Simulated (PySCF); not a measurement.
Gas-phase reaction: C3H4 (propyne) → C3H4 (allene)

Energies from PySCF, thermal terms from the rigid-rotor harmonic-oscillator model, ideal gas at 1 bar. Table values come from the NASA 1993 polynomials. † marks an energy on the PBE0/def2-TZVP geometry and frequencies. CCSD(T) freezes the core. All species are closed-shell singlets. B3LYP is the form with VWN-RPA correlation. CCSD(T) isn't extrapolated to the basis-set limit.

Levels: a) CCSD(T)/def2-TZVPP†; b) ωB97M-V/def2-TZVP†; c) BLYP/def2-TZVP†; d) B3LYP/def2-TZVP†.

Order the levels by the distance of their ΔH°(298 K) from the table for this reaction, closest first.

a (-4 kJ), b (-10 kJ), d (-17 kJ), c (-21 kJ)

The table gives 6 kJ. The order holds for this reaction alone, and for the 1993 entries, some of which have been revised since.
